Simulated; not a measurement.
**LuSF (R-3m): the host for defect calculations**

Aim: the runs on the perfect crystal LuSF (R-3m) that a defect calculation needs first.

Calculated with an electronic-structure code; plane-wave PAW DFT, PBEsol; relaxation of the host's cell and atoms, in the first sound run; inputs show where later runs differ.

This is a report of a sequence of runs, with most program output left out.

## (1) The starting structure

The structure is trigonal, space group R-3m (No. 166). Conventional cell: a = 3.926 Å, b = 3.926 Å, c = 24.566 Å, α = 90.00°, β = 90.00°, γ = 120.00°. Nearest to Lu lie 6 S at 2.67 Å. Nearest to Lu lie 6 F at 2.27 Å and 2 S at 2.68 Å. Nearest to S lie 4 Lu at 2.67 to 2.68 Å. Nearest to F lie 3 Lu at 2.27 Å and 3 F at 2.27 Å. Farther neighbours and most contacts between anions are not listed.

## (2) Host cell relaxation

Lattice and positions are set free, within the symmetry that the program keeps.

The input, cell/input.yaml:

```yaml
crystal:
  lattice:
    - [1.9628764, 1.1332672, 8.1887763]
    - [-1.9628764, 1.1332672, 8.1887763]
    - [0.0, -2.2665344, 8.1887763]
  atoms:
    - { symbol: Lu, position: [1.0, 0.0, 0.0] }
    - { symbol: Lu, position: [0.5, 0.5, 0.5] }
    - { symbol: S, position: [0.60894203, 0.60894203, 0.60894203] }
    - { symbol: S, position: [0.39105797, 0.39105797, 0.39105797] }
    - { symbol: F, position: [0.8323716, 0.8323716, 0.8323716] }
    - { symbol: F, position: [0.1676284, 0.1676284, 0.1676284] }
basis:
  ecutwfc: 420
  xc_grid: 2
hamiltonian:
  xc: pbesol
kpoints:
  mp_grid: { grid: [8, 8, 8] }
scf:
  occupations: { method: fixed }
  max_iter: 100
relax:
  f_tol: 0.005
  max_steps: 60
  cell: {}
output:
  forces: true
  stress: true
checkpoint:
  write: "../cell.run"
  compress: false
  write_wavefunctions: false
  write_every: 100000
```

The run is started by

```
$ dft run input.yaml --threads 32 --pin off --max-ram 84787MiB --backend cpu --events-out ev --progress --plain --runs-dir out
```

Wall time 13 s (32 threads of Arm Neoverse V2, shared host); peak memory 0.97 GiB; 5.2 min of CPU time.

Relaxation path:

| step | energy less that of the first step (eV) | largest force component (eV/Å) | pressure (GPa) | volume (Å³) |
| --- | --- | --- | --- | --- |
| 1 | 0.0000 | 0.0641 | 0.27 | 109.29 |
| 2 | -0.0018 | 0.1392 | 0.24 | 109.30 |
| 3 | -0.0056 | 0.0686 | 0.06 | 109.42 |
| 4 | -0.0419 | 0.4607 | -1.47 | 109.98 |
| 5 | -0.0239 | 0.6687 | -2.65 | 109.58 |
| 6 | -0.0904 | 0.0527 | -0.18 | 108.03 |
| 7 | -0.0938 | 0.0046 | 0.12 | 107.47 |
| 8 | -0.0937 | 0.0075 | -0.02 | 107.62 |
| 9 | -0.0938 | 0.0003 | 0.00 | 107.61 |
| 10 | -0.0913 | 0.0004 | -0.04 | 107.61 |
| 11 | -0.0914 | 0.0003 | 0.00 | 107.56 |
| 12* | -0.0914 | 0.0003 | 0.00 | 107.56 |

Relaxation steps marked * repeat the geometry before them on a plane-wave basis chosen anew for their cell, so energy and pressure can jump there. The log counts 2 steps on a newly chosen plane-wave basis, not all of them marked here; energy and pressure can jump at such steps. Relaxation step 5 was tried and not accepted.

Forces are held to the 12 operations that the run works with; a distortion that breaks them can't arise in this run.

| conventional cell, symmetrised | before | after | change |
| --- | --- | --- | --- |
| a (Å) | 3.926 | 3.883 | -1.1 % |
| b (Å) | 3.926 | 3.883 | -1.1 % |
| c (Å) | 24.566 | 24.707 | +0.6 % |
| volume (Å³/atom) | 18.22 | 17.93 | -1.6 % |

The atoms that moved most (Å, as changes of fractional coordinates times the final cell):

| atom | dx | dy | dz | length |
| --- | --- | --- | --- | --- |
| F5 | 0.000 | 0.000 | -0.361 | 0.361 |
| F6 | 0.000 | 0.000 | 0.361 | 0.361 |

Final coordinates:

```xyz
6
Lattice="1.9417 1.1210 8.2356 -1.9417 1.1210 8.2356 0.0000 -2.2421 8.2356" Properties=species:S:1:pos:R:3 pbc="T T T"
Lu    1.9417    1.1210    8.2356
Lu    0.0000    0.0000   12.3534
S     0.0000    0.0000   15.0415
S     0.0000    0.0000    9.6653
F     0.0000    0.0000   20.2045
F     0.0000    0.0000    4.5023
```

This step gave:

```
pressure : -0.001087 GPa
```

The relaxation ends with a largest force component of 3.2e-4 eV/Å and a pressure of 0.00 GPa.

## (3) Dielectric tensors of the host

The response to a uniform electric field gives the electronic dielectric tensor.

This step: plane-wave PAW DFPT, PBEsol; dielectric tensors, Born charges and zone-centre modes of the host.

The input, eps/input.yaml:

```yaml
crystal:
  lattice:
    - [1.9417154781, 1.121049954, 8.2355939941]
    - [-1.9417154781, 1.121049954, 8.2355939941]
    - [0.0, -2.2420999079, 8.2355939941]
  atoms:
    - { symbol: Lu, position: [1.0, 0.0, 0.0] }
    - { symbol: Lu, position: [0.5, 0.5, 0.5] }
    - { symbol: S, position: [0.608798143, 0.608798143, 0.608798143] }
    - { symbol: S, position: [0.391201857, 0.391201857, 0.391201857] }
    - { symbol: F, position: [0.8177703643, 0.8177703643, 0.8177703643] }
    - { symbol: F, position: [0.1822296357, 0.1822296357, 0.1822296357] }
basis:
  ecutwfc: 420
hamiltonian:
  xc: pbesol
kpoints:
  mp_grid: { grid: [7, 7, 7] }
scf:
  occupations: { method: fixed }
  max_iter: 100
phonons:
  method: dfpt
  dielectric: true
  rigid_motions: translations
```

Run time: 75 s. Hardware: 32 threads; peak memory 3.1 GiB; 30 min of CPU time.

Electronic dielectric tensor:

```
5.19 0.00 0.00
0.00 5.19 0.00
0.00 0.00 5.23
```

Static dielectric tensor:

```
15.67  0.00  0.00
 0.00 15.67  0.00
 0.00  0.00 13.53
```

The principal values of the electronic dielectric tensor are 5.19, 5.19 and 5.23. The principal values of the static dielectric tensor are 13.53, 15.67 and 15.67.

## (4) Defect free supercell relaxed in its symmetry

This cell, the one that will hold the defects, is built from the relaxed host. Its coarser k-points can move the atoms a little, so it is relaxed from the symmetric sites, as the reference for the test of stability.

This step: plane-wave PAW DFT, PBEsol; relaxation of the defect-free supercell in its symmetry.

System of this step: LuSF (R-3m). The cell holds 192 atoms: 64 Lu, 64 S and 64 F. Cell: a = 15.534 Å, b = 15.534 Å, c = 17.071 Å, α = 76.9°, β = 76.9°, γ = 60.0°.

The input, pristine.symmetric/input.yaml:

```yaml
crystal:
  lattice:
    - [-7.7668619124, 13.4525994476, 0.0]
    - [-15.5337238247, 0.0, 0.0]
    - [-3.8834309562, 2.2420999079, 16.4711879882]
  atoms:
    - { symbol: Lu, position: [0.0, 0.0, 0.0] }
    - { symbol: Lu, position: [0.125, 0.125, 0.25] }
    - { symbol: S, position: [0.0978004642, 0.0978004642, 0.4131972145] }
    - { symbol: S, position: [0.1521995358, 0.1521995358, 0.0868027855] }
    - { symbol: F, position: [0.0455574089, 0.0455574089, 0.2266555464] }
    - { symbol: F, position: [0.2044425911, 0.2044425911, 0.2733444536] }
    - { symbol: Lu, position: [0.0, 0.0, 0.5] }
    - { symbol: Lu, position: [0.125, 0.125, 0.75] }
    - { symbol: S, position: [0.0978004642, 0.0978004642, 0.9131972145] }
    - { symbol: S, position: [0.1521995358, 0.1521995358, 0.5868027855] }
    - { symbol: F, position: [0.0455574089, 0.0455574089, 0.7266555464] }
    - { symbol: F, position: [0.2044425911, 0.2044425911, 0.7733444536] }
    - { symbol: Lu, position: [0.0, 0.25, 0.0] }
    - { symbol: Lu, position: [0.125, 0.375, 0.25] }
    - { symbol: S, position: [0.0978004642, 0.3478004642, 0.4131972145] }
    - { symbol: S, position: [0.1521995358, 0.4021995358, 0.0868027855] }
    - { symbol: F, position: [0.0455574089, 0.2955574089, 0.2266555464] }
    - { symbol: F, position: [0.2044425911, 0.4544425911, 0.2733444536] }
    - { symbol: Lu, position: [0.0, 0.25, 0.5] }
    - { symbol: Lu, position: [0.125, 0.375, 0.75] }
    - { symbol: S, position: [0.0978004642, 0.3478004642, 0.9131972145] }
    - { symbol: S, position: [0.1521995358, 0.4021995358, 0.5868027855] }
    - { symbol: F, position: [0.0455574089, 0.2955574089, 0.7266555464] }
    - { symbol: F, position: [0.2044425911, 0.4544425911, 0.7733444536] }
    - { symbol: Lu, position: [0.0, 0.5, 0.0] }
    - { symbol: Lu, position: [0.125, 0.625, 0.25] }
    - { symbol: S, position: [0.0978004642, 0.5978004642, 0.4131972145] }
    - { symbol: S, position: [0.1521995358, 0.6521995358, 0.0868027855] }
    - { symbol: F, position: [0.0455574089, 0.5455574089, 0.2266555464] }
    - { symbol: F, position: [0.2044425911, 0.7044425911, 0.2733444536] }
[... 156 atom lines left out ...]
    - { symbol: Lu, position: [0.75, 0.75, 0.5] }
    - { symbol: Lu, position: [0.875, 0.875, 0.75] }
    - { symbol: S, position: [0.8478004642, 0.8478004642, 0.9131972145] }
    - { symbol: S, position: [0.9021995358, 0.9021995358, 0.5868027855] }
    - { symbol: F, position: [0.7955574089, 0.7955574089, 0.7266555464] }
    - { symbol: F, position: [0.9544425911, 0.9544425911, 0.7733444536] }
basis:
  ecutwfc: 420
  xc_grid: 2
hamiltonian:
  xc: pbesol
kpoints:
  mp_grid: { grid: [1, 1, 1] }
scf:
  occupations: { method: fermi_dirac, width: 0.01 }
  max_iter: 100
  lower_state_search: "off"
output:
  forces: true
relax:
  f_tol: 0.015
  max_steps: 60
  escape_saddle: false
checkpoint:
  write: "../pristine.symmetric.run"
  compress: false
  write_wavefunctions: false
  write_every: 100000
```

The run is started by

```
$ dft run input.yaml --threads 32 --pin off --max-ram 84787MiB --backend cuda --events-out ev --progress --plain --runs-dir out --max-vram 78GiB
```

It took 4.1 s on 1 × NVIDIA GB200 with 32 threads; peak memory 1.6 GiB; 12 s of CPU time.

Hardly anything moved in the relaxation; the energy changed by under 0.2 meV an atom.

## (5) Defect free supercell relaxed from displaced atoms

This step: plane-wave PAW DFT, PBEsol; relaxation of the defect-free supercell from random displacements, a test of the host's stability.

pristine.rattled/input.yaml, as its differences from pristine.symmetric/input.yaml of step 4:

```diff
@@ -58,6 +58,6 @@
   f_tol: 0.015
-  max_steps: 60
-  escape_saddle: false
+  max_steps: 120
+  random_displacement: { amplitude: 0.06, seed: 62 }
 checkpoint:
-  write: "../pristine.symmetric.run"
+  write: "../pristine.rattled.run"
   compress: false
```

Wall time 11 s (1 × NVIDIA GB200 with 32 threads); peak memory 1.6 GiB; 31 s of CPU time.

Step by step:

| step | energy less that of the first step (eV) | largest force component (eV/Å) |
| --- | --- | --- |
| 1 | 0.0000 | 0.9661 |
| 2 | -1.0658 | 1.2088 |
| 3 | -2.7173 | 0.0272 |
| 4 | -2.7174 | 0.0271 |
| 5 | -2.7208 | 0.0052 |

The relaxation ends 14 meV an atom lower than the displaced start, with a largest force component of 0.0052 eV/Å.

## (6) Results

* primitive cell vectors, lengths: 8.535, 8.535, 8.535 Å
* electronic dielectric constant: principal values (5.19, 5.19, 5.23)
* static dielectric constant: principal values (13.53, 15.67, 15.67)
* gap on the k-mesh of the response run (PBEsol): 2.19 eV
* supercell relaxed in its symmetry less the displaced and relaxed one: 0.000 eV

What this shows: Step 5: The energy fell by 2.721 eV from the randomly displaced start; the atoms end within 0.005 Å of the sites as typed, once the mean shift is taken out. The displaced cell ends within 0.01 eV of the symmetric one relaxed in its symmetry, so no lower structure shows in this supercell. The k-mesh can miss the band edges, so this gap is an upper bound at this level. All at zero temperature.

[Logs are printed without paths, hosts, clocks, repeated set-up lines and the standing remarks that a program may print on its own settings, such as how far it seeks lower states.]

[Hosts, paths, dates, database ids (printed as entryN), source tags and the programs' standing remarks are cut or masked in the printed files.]

[Runs of the host that timed out are not shown.]

[For some hosts the program warned that the k-mesh of the response run may be too coarse for force constants and the static dielectric constant; such warnings are not always shown.]
